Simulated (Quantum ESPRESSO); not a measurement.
## A self-consistent single point of Pt (Fm-3m, 1 atom in the cell) with Quantum ESPRESSO

Method: PBEsol, SSSP 1.1.2 efficiency (PBE) pseudopotentials (plane waves; Quantum ESPRESSO 7.5).

This input was run:

```fortran
&control
  calculation = 'scf'
  prefix = 'Pt'
  outdir = './work'
  pseudo_dir = './'
  tprnfor = .true.
  tstress = .true.
/
&system
  ibrav = 2
  A = 3.9082400000
  nat = 1
  ntyp = 1
  ecutwfc = 40
  ecutrho = 320
  occupations = 'smearing'
  smearing = 'gauss'
  degauss = 0.0073499
  input_dft = 'pbesol'
/
&electrons
  conv_thr = 1.0e-11
  mixing_beta = 0.4
/
ATOMIC_SPECIES
Pt   195.0840  pt_pbe_v1.4.uspp.F.UPF
ATOMIC_POSITIONS bohr
Pt    0.0000000000    0.0000000000    0.0000000000
K_POINTS automatic
14 14 14  0 0 0
```

Output, abridged:

```
     G-vector sticks info
     --------------------
     sticks:   dense  smooth     PW     G-vecs:    dense   smooth      PW
     Sum         595     301    109                 9721     3479     725

     bravais-lattice index     =            2
     lattice parameter (alat)  =       7.3855  a.u.
     unit-cell volume          =     100.7118 (a.u.)^3
     number of atoms/cell      =            1
     number of atomic types    =            1
     number of electrons       =        16.00
     number of Kohn-Sham states=           12
     kinetic-energy cutoff     =      40.0000  Ry
     charge density cutoff     =     320.0000  Ry
     scf convergence threshold =      1.0E-11
     mixing beta               =       0.4000
     number of iterations used =            8  plain     mixing
     Exchange-correlation= PBESOL
                           (   1   4  10   8   0   0   0)

     crystal axes: (cart. coord. in units of alat)
               a(1) = (  -0.500000   0.000000   0.500000 )
               a(2) = (   0.000000   0.500000   0.500000 )
               a(3) = (  -0.500000   0.500000   0.000000 )

     reciprocal axes: (cart. coord. in units 2 pi/alat)
               b(1) = ( -1.000000 -1.000000  1.000000 )
               b(2) = (  1.000000  1.000000  1.000000 )
               b(3) = ( -1.000000  1.000000 -1.000000 )

     ./pt_pbe_v1.4.uspp.F.UPF
     Pseudo is Ultrasoft + core correction, Zval = 16.0
     Using radial grid of  985 points,  6 beta functions with:
     Q(r) pseudized with  8 coefficients,  rinner =    1.300   1.300   1.300
                                                       1.300   1.300

     atomic species   valence    mass     pseudopotential
     Pt               16.00   195.08400     Pt( 1.00)

     48 Sym. Ops., with inversion, found

   Cartesian axes

     site n.     atom                  positions (alat units)
         1        Pt     tau(   1) = (   0.0000000   0.0000000   0.0000000  )

     number of k points=   104  Gaussian smearing, width (Ry)=  0.0073

     Number of k-points >= 100: set verbosity='high' to print them.

     Dense  grid:     9721 G-vectors     FFT dimensions: (  30,  30,  30)

     Smooth grid:     3479 G-vectors     FFT dimensions: (  24,  24,  24)

     Initial potential from superposition of free atoms

     starting charge      15.5000, renormalised to      16.0000

     negative rho (up, down):  1.916E-01 0.000E+00

     Self-consistent Calculation

     iteration #  1     ecut=    40.00 Ry     beta= 0.40
     Davidson diagonalization with overlap
     ethr =  1.00E-02,  avg # of iterations =  4.5

     negative rho (up, down):  1.809E-01 0.000E+00

     total energy              =    -210.20651423 Ry
     estimated scf accuracy    <       0.77963797 Ry

     iteration #  2     ecut=    40.00 Ry     beta= 0.40
     Davidson diagonalization with overlap
     ethr =  4.87E-03,  avg # of iterations =  2.0

     negative rho (up, down):  1.788E-01 0.000E+00

     total energy              =    -210.30413225 Ry
     estimated scf accuracy    <       0.02218935 Ry

     iteration #  3     ecut=    40.00 Ry     beta= 0.40
     Davidson diagonalization with overlap
     ethr =  1.39E-04,  avg # of iterations =  2.1

     negative rho (up, down):  1.778E-01 0.000E+00

     total energy              =    -210.30863434 Ry
     estimated scf accuracy    <       0.00112640 Ry

   [... 5 blocks of this kind left out ...]

     iteration #  9     ecut=    40.00 Ry     beta= 0.40
     Davidson diagonalization with overlap
     ethr =  1.11E-12,  avg # of iterations =  2.7

     negative rho (up, down):  1.776E-01 0.000E+00

     total energy              =    -210.30876324 Ry
     estimated scf accuracy    <          2.3E-11 Ry

     iteration # 10     ecut=    40.00 Ry     beta= 0.40
     Davidson diagonalization with overlap
     ethr =  1.43E-13,  avg # of iterations =  1.9

     negative rho (up, down):  1.776E-01 0.000E+00

     End of self-consistent calculation

     Number of k-points >= 100: set verbosity='high' to print the bands.

     the Fermi energy is    22.7298 ev

!    total energy              =    -210.30876324 Ry
     estimated scf accuracy    <          2.2E-12 Ry
     smearing contrib. (-TS)   =      -0.00058539 Ry
     internal energy E=F+TS    =    -210.30817786 Ry

     The total energy is F=E-TS. E is the sum of the following terms:
     one-electron contribution =     -19.03380853 Ry
     hartree contribution      =      24.17943453 Ry
     xc contribution           =     -56.53102575 Ry
     ewald contribution        =    -158.92277811 Ry

     convergence has been achieved in  10 iterations

     negative rho (up, down):  1.776E-01 0.000E+00

     Forces acting on atoms (cartesian axes, Ry/au):

     atom    1 type  1   force =     0.00000000    0.00000000    0.00000000

     Total force =     0.000000     Total SCF correction =     0.000000

     negative rho (up, down):  1.776E-01 0.000E+00
          total   stress  (Ry/bohr**3)                   (kbar)     P=        8.12
   0.00005522   0.00000000   0.00000000            8.12        0.00        0.00
   0.00000000   0.00005522  -0.00000000            0.00        8.12       -0.00
   0.00000000  -0.00000000   0.00005522            0.00       -0.00        8.12

   JOB DONE.
```

The run converged in 10 iterations.

The starting cell has typed, rounded lattice constants, without a prior relaxation at this level. Its lattice was rescaled by up to half a per cent. Spin polarisation is off.
